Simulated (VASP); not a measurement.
# LaBi2ClO4: the band gap up a ladder of functionals, part 2 of 5

Aim: the band gap of LaBi2ClO4 at many levels of theory on one cell, with the cost of each. The start is a computed cell from the Materials Project.

VASP 6.6.1, plane waves and PAW; the level of theory is named at each step.

Still holding for the runs below: Spin-orbit coupling is off here; with elements this heavy it splits and shifts levels by tenths of an eV or more.

So far, least gap on mesh and path (eV): step 2 (bands, level LDA, k 4×4×2) 1.19.

### 3. Bands with PBEsol, k 4×4×2

This step: PBEsol; plane waves and PAW (La, Bi_d, Cl, O) (VASP 6.6.1).

PBEsol restores the gradient expansion of exchange and is tuned for the cells of solids.

INCAR reads:

```
SYSTEM = LaBi2ClO4
PREC = Accurate
ENCUT = 520
EDIFF = 1E-06
NELM = 100
ISMEAR = 0
SIGMA = 0.02
LREAL = .FALSE.
ALGO = Normal
GGA = PS
NBANDS = 56
LASPH = .TRUE.
LORBIT = 11
LWAVE = .FALSE.
LCHARG = .FALSE.
KPAR = 4
NCORE = 2
```

POSCAR reads:

```
LaBi2ClO4
1.0
    3.9888970000      0.0000000000      0.0000000000
    0.0000000000      3.9888970000      0.0000000000
    0.0000000000      0.0000000000      9.3331850000
La Bi Cl O
1 2 1 4
Direct
    0.0000000000      0.0000000000      0.0000000000
    0.5000000000      0.5000000000      0.2783770000
    0.5000000000      0.5000000000      0.7216230000
    0.0000000000      0.0000000000      0.5000000000
    0.0000000000      0.5000000000      0.1616560000
    0.0000000000      0.5000000000      0.8383440000
    0.5000000000      0.0000000000      0.1616560000
    0.5000000000      0.0000000000      0.8383440000
```

KPOINTS reads:

```
Automatic mesh
0
Gamma
4 4 2
0 0 0
```

KPOINTS_OPT reads:

```
Line mode
12
Line-mode
Reciprocal
  0.00000000   0.00000000   0.00000000 GAMMA
  0.00000000   0.50000000   0.00000000 X

  0.00000000   0.50000000   0.00000000 X
  0.50000000   0.50000000   0.00000000 M

  0.50000000   0.50000000   0.00000000 M
  0.00000000   0.00000000   0.00000000 GAMMA

  0.00000000   0.00000000   0.00000000 GAMMA
  0.00000000   0.00000000   0.50000000 Z

  0.00000000   0.00000000   0.50000000 Z
  0.00000000   0.50000000   0.50000000 R

  0.00000000   0.50000000   0.50000000 R
  0.50000000   0.50000000   0.50000000 A

  0.50000000   0.50000000   0.50000000 A
  0.00000000   0.00000000   0.50000000 Z

  0.00000000   0.50000000   0.00000000 X
  0.00000000   0.50000000   0.50000000 R

  0.50000000   0.50000000   0.00000000 M
  0.50000000   0.50000000   0.50000000 A
```

PAW data sets: La, Bi_d, Cl and O (PBE family, release 64).

Launch:

```bash
$ mpirun -np 8 vasp_std
```

Log:

```text
[banner, memory and clock lines left out]
running    8 mpi-ranks, on    1 nodes
 distrk:  each k-point on    2 cores,    4 groups
 distr:  one band on    2 cores,    1 groups

 POSCAR found type information on POSCAR LaBiClO
 POSCAR found :  4 types and       8 ions
 [... a notice as in an earlier step ...]

 LDA part: xc-table for (Slater+PW92), standard interpolation
 POSCAR, INCAR and KPOINTS ok, starting setup
 FFT: planning ... GRIDC
 FFT: planning ... GRID_SOFT
 FFT: planning ... GRID
 WAVECAR not read
 entering main loop
       N       E                     dE             d eps       ncg     rms          rms(c)
DAV:   1     0.881660579287E+03    0.88166E+03   -0.31903E+04  1600   0.177E+03
DAV:   2     0.117921206101E+03   -0.76374E+03   -0.67252E+03  1440   0.465E+02
DAV:   3    -0.483420749339E+02   -0.16626E+03   -0.15749E+03  1528   0.204E+02
DAV:   4    -0.617494023004E+02   -0.13407E+02   -0.13164E+02  1840   0.608E+01
DAV:   5    -0.625571268690E+02   -0.80772E+00   -0.80566E+00  2272   0.141E+01    0.162E+01
DAV:   6    -0.535351574485E+02    0.90220E+01   -0.25290E+01  2200   0.468E+01    0.693E+00
DAV:   7    -0.532260067288E+02    0.30915E+00   -0.52898E+00  1832   0.130E+01    0.400E+00
DAV:   8    -0.530402796841E+02    0.18573E+00   -0.86019E-01  2152   0.462E+00    0.125E+00
DAV:   9    -0.530181363643E+02    0.22143E-01   -0.12918E-01  2072   0.197E+00    0.517E-01
DAV:  10    -0.530193895888E+02   -0.12532E-02   -0.34887E-02  1848   0.111E+00    0.211E-01
DAV:  11    -0.530200401441E+02   -0.65056E-03   -0.40036E-03  2184   0.377E-01    0.108E-01
DAV:  12    -0.530203456614E+02   -0.30552E-03   -0.11589E-03  2080   0.173E-01    0.385E-02
DAV:  13    -0.530204341565E+02   -0.88495E-04   -0.28240E-04  2136   0.646E-02    0.279E-02
DAV:  14    -0.530204572052E+02   -0.23049E-04   -0.10934E-04  2256   0.438E-02    0.175E-02
DAV:  15    -0.530204648968E+02   -0.76916E-05   -0.49597E-05  2192   0.220E-02    0.891E-03
DAV:  16    -0.530204659897E+02   -0.10929E-05   -0.16875E-05  2312   0.167E-02    0.219E-03
DAV:  17    -0.530204662833E+02   -0.29361E-06   -0.11048E-06  1200   0.399E-03
   1 F= -.53020466E+02 E0= -.53020466E+02  d E =-.757495E-39
 Start KPOINTS_OPT (optional k-point list driver)
k-point batch [1-12\108]
       N       E                     dE             ncg
DAV:   1     0.528212404232E+04   -0.54407E+04     1584
DAV:   2    -0.378159482669E+04   -0.90637E+04     1384
DAV:   3    -0.580284485876E+04   -0.20213E+04     1584
DAV:   4    -0.596540212565E+04   -0.16256E+03     1904
DAV:   5    -0.597449706192E+04   -0.90949E+01     2312
DAV:   6    -0.597475036695E+04   -0.25331E+00     2056
DAV:   7    -0.597476348902E+04   -0.13122E-01     2408
DAV:   8    -0.597476399614E+04   -0.50712E-03     2112
DAV:   9    -0.597476402991E+04   -0.33767E-04     2296
DAV:  10    -0.597476403234E+04   -0.24396E-05     1224
DAV:  11    -0.597476403258E+04   -0.23045E-06      984
[...]
k-point batch [97-108\108]
       N       E                     dE             ncg
DAV:   1     0.484855654348E+04   -0.25665E+05     1608
DAV:   2    -0.399483692746E+04   -0.88434E+04     1416
DAV:   3    -0.586007531426E+04   -0.18652E+04     1584
DAV:   4    -0.599816718915E+04   -0.13809E+03     1896
DAV:   5    -0.600710571667E+04   -0.89385E+01     2328
DAV:   6    -0.600739490014E+04   -0.28918E+00     2008
DAV:   7    -0.600741537211E+04   -0.20472E-01     2440
DAV:   8    -0.600741598763E+04   -0.61551E-03     1968
DAV:   9    -0.600741603992E+04   -0.52291E-04     2416
DAV:  10    -0.600741604111E+04   -0.11941E-05     1264
DAV:  11    -0.600741604125E+04   -0.13312E-06      960
```

The job ended after 43 s (8 MPI ranks of Intel Xeon 6975P-C (Granite Rapids), shared host; peak memory 2.1 GiB).

Parts of OUTCAR (step 3):

```text
The static configuration has the point symmetry D_4h.

 Found     12 irreducible k-points:

   NELECT =      72.0000    total number of electrons

 E-fermi :   4.5993

 k-point     1 :       0.0000    0.0000    0.0000
  band No.  band energies     occupation
    ...
     32       3.4393      2.00000
     33       3.5154      2.00000
     34       4.0588      2.00000
     35       4.0681      2.00000
     36       4.0681      2.00000
     37       5.6465      0.00000
     38       7.8835      0.00000
     39       9.9519      0.00000
     40       9.9519      0.00000
     41       9.9917      0.00000
    ...

 k-point     2 :       0.2500    0.0000    0.0000
  band No.  band energies     occupation
    ...
     32       3.3915      2.00000
     33       3.6635      2.00000
     34       3.8694      2.00000
     35       3.9059      2.00000
     36       4.2489      2.00000
     37       7.2348      0.00000
     38       8.2543      0.00000
     39       8.6653      0.00000
     40       9.8436      0.00000
     41       9.8643      0.00000
    ...

  Total       -3.9462329     -3.9462329     -3.5925615      0.0000000     -0.0000000      0.0000000
  in kB      -42.5753059    -42.5753059    -38.7595992      0.0000000     -0.0000000      0.0000000
  external PRESSURE =     -41.3034037 kB  Pullay stress =       0.0000000 kB

 POSITION                                       TOTAL-FORCE (eV/Angst)
 -----------------------------------------------------------------------------------
      0.00000      0.00000      0.00000         0.000000     -0.000000      0.000000
      1.99445      1.99445      2.59814        -0.000000      0.000000     -0.278226
      1.99445      1.99445      6.73504         0.000000     -0.000000      0.278226
      0.00000      0.00000      4.66659         0.000000     -0.000000      0.000000
      0.00000      1.99445      1.50877         0.000000     -0.000000      0.088584
      0.00000      1.99445      7.82442         0.000000     -0.000000     -0.088584
      1.99445      0.00000      1.50877         0.000000     -0.000000      0.088584
      1.99445      0.00000      7.82442         0.000000     -0.000000     -0.088584
 -----------------------------------------------------------------------------------
    total drift:                                0.000000      0.000000     -0.000000

  FREE ENERGIE OF THE ION-ELECTRON SYSTEM (eV)
  ---------------------------------------------------
  free  energy   TOTEN  =       -53.0204662833 eV

  energy  without entropy=      -53.0204662833  energy(sigma->0) =      -53.02046628

 total charge
# of ion       s       p       d       f       tot
--------------------------------------------------
    1        2.036   5.701   0.576   0.242   8.556
    2        1.595   0.909  10.017   0.000  12.521
    3        1.595   0.909  10.017   0.000  12.521
    4        1.587   3.471   0.000   0.000   5.058
    5        1.565   3.407   0.000   0.000   4.972
    6        1.565   3.407   0.000   0.000   4.972
    7        1.565   3.407   0.000   0.000   4.972
    8        1.565   3.407   0.000   0.000   4.972
--------------------------------------------------
tot         13.075  24.616  20.610   0.242  58.543

[... 8 parts as in an earlier step ...]

[... 5 further parts left out ...]
```

The PAW data sets were made with PBE, which is usual practice but a small mismatch for other functionals. At this level the cell is under a tension of 4.1 GPa, so at these settings it is away from equilibrium.

This step gave:

| Property | Result |
| --- | --- |
| SCF cycles | 17 |
| free energy (TOTEN) | -53.0205 eV |
| Fermi energy | 4.599 eV |
| pressure | -4.130 GPa |
| least gap on mesh and path | 1.229 eV |
| least direct gap on mesh and path | 1.578 eV |

The electronic bands at the labelled points (eV, zero at the valence-band top; v1 is the highest filled band, c1 the lowest empty one):

| point | v4 | v3 | v2 | v1 | c1 | c2 | c3 | c4 |
| --- | --- | --- | --- | --- | --- | --- | --- | --- |
| Γ | -0.90 | -0.36 | -0.35 | -0.35 | 1.23 | 3.47 | 5.53 | 5.53 |
| 0.45 of the way | -0.76 | -0.52 | -0.52 | -0.18 | 2.62 | 3.74 | 4.40 | 5.45 |
| X | -0.69 | -0.52 | -0.29 | -0.22 | 3.26 | 4.38 | 5.14 | 5.15 |
| 0.45 of the way | -0.94 | -0.75 | -0.56 | -0.37 | 4.02 | 4.11 | 4.69 | 4.70 |
| M | -0.62 | -0.54 | -0.37 | -0.15 | 3.91 | 4.01 | 4.01 | 4.96 |
| 0.45 of the way | -0.76 | -0.53 | -0.48 | -0.20 | 3.19 | 4.43 | 4.56 | 4.88 |
| Γ | -0.90 | -0.36 | -0.35 | -0.35 | 1.23 | 3.47 | 5.53 | 5.53 |
| 0.55 of the way | -0.91 | -0.44 | -0.36 | -0.36 | 1.39 | 3.22 | 5.47 | 5.47 |
| Z | -0.91 | -0.49 | -0.36 | -0.36 | 1.53 | 3.02 | 5.45 | 5.45 |
| 0.45 of the way | -0.73 | -0.58 | -0.55 | -0.22 | 2.98 | 3.12 | 4.75 | 5.43 |
| R | -0.77 | -0.52 | -0.48 | 0.00 | 3.83 | 4.58 | 4.66 | 4.70 |
| 0.45 of the way | -0.87 | -0.78 | -0.60 | -0.35 | 4.28 | 4.31 | 4.32 | 4.32 |
| A | -0.62 | -0.54 | -0.37 | -0.15 | 4.07 | 4.07 | 4.65 | 4.86 |
| 0.45 of the way | -0.98 | -0.53 | -0.47 | -0.21 | 3.61 | 3.78 | 4.54 | 4.72 |
| Z | -0.91 | -0.49 | -0.36 | -0.36 | 1.53 | 3.02 | 5.45 | 5.45 |
| jump to X | -0.69 | -0.52 | -0.29 | -0.22 | 3.26 | 4.38 | 5.14 | 5.15 |
| 0.55 of the way | -0.73 | -0.52 | -0.44 | -0.06 | 3.53 | 4.48 | 4.88 | 4.93 |
| R | -0.77 | -0.52 | -0.48 | 0.00 | 3.83 | 4.58 | 4.66 | 4.70 |
| jump to M | -0.62 | -0.54 | -0.37 | -0.15 | 3.91 | 4.01 | 4.01 | 4.96 |
| 0.55 of the way | -0.62 | -0.54 | -0.37 | -0.15 | 4.05 | 4.05 | 4.22 | 4.91 |
| A | -0.62 | -0.54 | -0.37 | -0.15 | 4.07 | 4.07 | 4.65 | 4.86 |

Of the projections kept (La, Bi, Cl, O), the largest for each band there; the rest of the weight can lie on other orbitals:

| point | v4 | v3 | v2 | v1 | c1 | c2 | c3 | c4 |
| --- | --- | --- | --- | --- | --- | --- | --- | --- |
| Γ | O 0.91 | O 0.82 | O 0.90 | O 0.90 | Bi 0.82 | Bi 0.82 | La 0.89 | La 0.89 |
| X | O 0.68 | O 0.89 | O 0.75 | O 0.49 | Bi 0.54 | Bi 0.41 | Bi 0.37 | Bi 0.61 |
| M | O 0.96 | O 0.96 | O 0.91 | O 0.91 | La 0.56 | Bi 0.55 | Bi 0.55 | Bi 0.49 |
| Γ | O 0.91 | O 0.82 | O 0.90 | O 0.90 | Bi 0.82 | Bi 0.82 | La 0.89 | La 0.89 |
| Z | O 0.91 | O 0.83 | O 0.92 | O 0.92 | Bi 0.85 | Bi 0.73 | La 0.75 | La 0.75 |
| R | O 0.88 | O 0.89 | O 0.76 | O 0.52 | Bi 0.42 | Bi 0.52 | Bi 0.50 | O 0.39 |

Force by atom:

| atom | x (eV/Å) | y (eV/Å) | z (eV/Å) | size |
| --- | --- | --- | --- | --- |
| La1 | 0.000 | 0.000 | 0.000 | 0.000 |
| Bi2 | 0.000 | 0.000 | -0.278 | 0.278 |
| Bi3 | 0.000 | 0.000 | 0.278 | 0.278 |
| Cl4 | 0.000 | 0.000 | 0.000 | 0.000 |
| O5 | 0.000 | 0.000 | 0.089 | 0.089 |
| O6 | 0.000 | 0.000 | -0.089 | 0.089 |
| O7 | 0.000 | 0.000 | 0.089 | 0.089 |
| O8 | 0.000 | 0.000 | -0.089 | 0.089 |

The gap is 1.23 eV, indirect, from R to Γ. Against LDA that is +0.04 eV; the cost is about the same.

### 4. Bands with r2SCAN, k 4×4×2

This step: r2SCAN; plane waves and PAW (La, Bi_d, Cl, O) (VASP 6.6.1).

r2SCAN adds the kinetic-energy density, costs more than a GGA and is run with LASPH.

Changes to INCAR since step 3:

```diff
@@ -9,5 +9,5 @@
 ALGO = Normal
-GGA = PS
+METAGGA = R2SCAN
+LASPH = .TRUE.
 NBANDS = 56
-LASPH = .TRUE.
 LORBIT = 11
```

POSCAR is that of step 3.

KPOINTS is that of step 3.

KPOINTS_OPT is that of step 3.

Launch:

```bash
$ mpirun -np 8 vasp_std
```

Log:

```text
[banner, memory and clock lines left out]
running    8 mpi-ranks, on    1 nodes
[...]
[... a notice as in an earlier step ...]

 LDA part: xc-table for (None), standard interpolation
 POSCAR, INCAR and KPOINTS ok, starting setup
[...]
entering main loop
       N       E                     dE             d eps       ncg     rms          rms(c)
DAV:   1     0.749361378678E+03    0.74936E+03   -0.32783E+04  1624   0.180E+03
DAV:   2    -0.352072128876E+02   -0.78457E+03   -0.69321E+03  1424   0.471E+02
DAV:   3    -0.210294344345E+03   -0.17509E+03   -0.16526E+03  1568   0.209E+02
DAV:   4    -0.224356066705E+03   -0.14062E+02   -0.13815E+02  1848   0.631E+01
[...]
DAV:  16    -0.194167924281E+03   -0.20485E-05   -0.16137E-05  2104   0.145E-02    0.460E-03
DAV:  17    -0.194167925093E+03   -0.81281E-06   -0.11454E-05  1560   0.946E-03    0.189E-03
DAV:  18    -0.194167925565E+03   -0.47157E-06   -0.29919E-06  1496   0.424E-03
   1 F= -.19416793E+03 E0= -.19416793E+03  d E =-.109778E-14
 Start KPOINTS_OPT (optional k-point list driver)
k-point batch [1-12\108]
       N       E                     dE             ncg
DAV:   1     0.531908292896E+04   -0.54037E+04     1584
DAV:   2    -0.417632444903E+04   -0.94954E+04     1384
DAV:   3    -0.629069829438E+04   -0.21144E+04     1576
DAV:   4    -0.645714920445E+04   -0.16645E+03     1864
[...]
DAV:   9    -0.646772075592E+04   -0.27861E-04     2320
DAV:  10    -0.646772075745E+04   -0.15298E-05     1200
DAV:  11    -0.646772075765E+04   -0.20789E-06      976
[...]
k-point batch [97-108\108]
       N       E                     dE             ncg
DAV:   1     0.491872066458E+04   -0.25595E+05     1568
DAV:   2    -0.440374482764E+04   -0.93225E+04     1424
DAV:   3    -0.635274332781E+04   -0.19490E+04     1600
DAV:   4    -0.649183794077E+04   -0.13909E+03     1912
[...]
DAV:   8    -0.650037970048E+04   -0.54191E-03     1928
DAV:   9    -0.650037973161E+04   -0.31136E-04     2368
DAV:  10    -0.650037973255E+04   -0.93655E-06     1176
```

Run time: 2 min. Hardware: 8 MPI ranks; peak memory 2 GiB.

OUTCAR, selected parts (step 4):

```text
  Total       -2.5325742     -2.5325742     -2.0883866      0.0000000     -0.0000000      0.0000000
  in kB      -27.3235578    -27.3235578    -22.5312848      0.0000000     -0.0000000      0.0000000
  external PRESSURE =     -25.7261335 kB  Pullay stress =       0.0000000 kB

 POSITION                                       TOTAL-FORCE (eV/Angst)
 -----------------------------------------------------------------------------------
      0.00000      0.00000      0.00000         0.000000     -0.000000      0.000000
      1.99445      1.99445      2.59814         0.000000      0.000000     -0.325589
      1.99445      1.99445      6.73504        -0.000000     -0.000000      0.325589
      0.00000      0.00000      4.66659         0.000000     -0.000000      0.000000
      0.00000      1.99445      1.50877        -0.000000      0.000000      0.224433
      0.00000      1.99445      7.82442        -0.000000      0.000000     -0.224433
      1.99445      0.00000      1.50877         0.000000     -0.000000      0.224433
      1.99445      0.00000      7.82442        -0.000000      0.000000     -0.224433
 -----------------------------------------------------------------------------------
    total drift:                                0.000000      0.000000     -0.000000

  FREE ENERGIE OF THE ION-ELECTRON SYSTEM (eV)
  ---------------------------------------------------
  free  energy   TOTEN  =      -194.1679255650 eV

  energy  without entropy=     -194.1679255650  energy(sigma->0) =     -194.16792556

[... 2 parts as in an earlier step ...]

[... 1 further part left out ...]
[key lines of the parts left out:]
E-fermi :   4.3649
```

At this level the cell is under a tension of 2.6 GPa, so at these settings it is away from equilibrium.

The electronic bands at the labelled points (eV, zero at the valence-band top; v1 is the highest filled band, c1 the lowest empty one):

| point | v4 | v3 | v2 | v1 | c1 | c2 | c3 | c4 |
| --- | --- | --- | --- | --- | --- | --- | --- | --- |
| Γ | -0.95 | -0.41 | -0.41 | -0.35 | 1.70 | 3.91 | 6.12 | 6.12 |
| 0.45 of the way | -0.81 | -0.58 | -0.54 | -0.17 | 3.05 | 4.24 | 4.98 | 6.02 |
| X | -0.76 | -0.58 | -0.29 | -0.21 | 3.83 | 4.87 | 5.69 | 5.71 |
| 0.45 of the way | -0.95 | -0.75 | -0.62 | -0.43 | 4.56 | 4.63 | 5.19 | 5.24 |
| M | -0.62 | -0.54 | -0.44 | -0.21 | 4.43 | 4.55 | 4.55 | 5.50 |
| 0.45 of the way | -0.77 | -0.57 | -0.49 | -0.27 | 3.68 | 4.99 | 5.10 | 5.44 |
| Γ | -0.95 | -0.41 | -0.41 | -0.35 | 1.70 | 3.91 | 6.12 | 6.12 |
| 0.55 of the way | -0.95 | -0.43 | -0.41 | -0.41 | 1.89 | 3.63 | 6.05 | 6.05 |
| Z | -0.95 | -0.49 | -0.41 | -0.41 | 2.06 | 3.40 | 6.03 | 6.03 |
| 0.45 of the way | -0.78 | -0.60 | -0.59 | -0.22 | 3.46 | 3.56 | 5.33 | 6.01 |
| R | -0.83 | -0.58 | -0.49 | 0.00 | 4.38 | 5.13 | 5.18 | 5.20 |
| 0.45 of the way | -0.88 | -0.78 | -0.66 | -0.42 | 4.78 | 4.86 | 4.86 | 4.86 |
| A | -0.62 | -0.54 | -0.44 | -0.21 | 4.60 | 4.60 | 5.09 | 5.43 |
| 0.45 of the way | -1.04 | -0.57 | -0.48 | -0.27 | 4.13 | 4.26 | 5.10 | 5.32 |
| Z | -0.95 | -0.49 | -0.41 | -0.41 | 2.06 | 3.40 | 6.03 | 6.03 |
| jump to X | -0.76 | -0.58 | -0.29 | -0.21 | 3.83 | 4.87 | 5.69 | 5.71 |
| 0.55 of the way | -0.80 | -0.58 | -0.44 | -0.06 | 4.09 | 4.97 | 5.43 | 5.47 |
| R | -0.83 | -0.58 | -0.49 | 0.00 | 4.38 | 5.13 | 5.18 | 5.20 |
| jump to M | -0.62 | -0.54 | -0.44 | -0.21 | 4.43 | 4.55 | 4.55 | 5.50 |
| 0.55 of the way | -0.62 | -0.54 | -0.44 | -0.21 | 4.58 | 4.58 | 4.72 | 5.46 |
| A | -0.62 | -0.54 | -0.44 | -0.21 | 4.60 | 4.60 | 5.09 | 5.43 |

Of the projections kept (La, Bi, Cl, O), the largest for each band there; the rest of the weight can lie on other orbitals:

| point | v4 | v3 | v2 | v1 | c1 | c2 | c3 | c4 |
| --- | --- | --- | --- | --- | --- | --- | --- | --- |
| Γ | O 0.92 | O 0.91 | O 0.91 | O 0.82 | Bi 0.83 | Bi 0.84 | La 0.89 | La 0.89 |
| X | O 0.71 | O 0.90 | O 0.75 | O 0.49 | Bi 0.56 | Bi 0.43 | Bi 0.40 | Bi 0.63 |
| M | O 0.96 | O 0.96 | O 0.91 | O 0.92 | La 0.58 | Bi 0.58 | Bi 0.58 | Bi 0.52 |
| Γ | O 0.92 | O 0.91 | O 0.91 | O 0.82 | Bi 0.83 | Bi 0.84 | La 0.89 | La 0.89 |
| Z | O 0.92 | O 0.83 | O 0.92 | O 0.92 | Bi 0.86 | Bi 0.75 | La 0.74 | La 0.74 |
| R | O 0.89 | O 0.90 | O 0.75 | O 0.52 | Bi 0.45 | Bi 0.54 | Bi 0.53 | O 0.38 |

The gap is 1.70 eV, indirect, from R to Γ. Against LDA that is +0.52 eV; this run took 3.0 times the core time.

[end of part 2 of 5]

[Lines on the potential files, build, host, timing and source positions are cut from VASP's logs without a mark.]

[Logs are printed without paths, hosts, clocks, repeated set-up lines and the standing remarks that a program may print on its own settings, such as how far it seeks lower states.]

[Hosts, paths, dates, database ids (printed as entryN), source tags and the programs' standing remarks are cut or masked in the printed files.]

[A measured line is paired with the nearest computed mode of its activity, which favours agreement.]

[In band tables of VASP the shares of atoms and orbitals are scaled to a sum of 1 inside the atoms' spheres.]
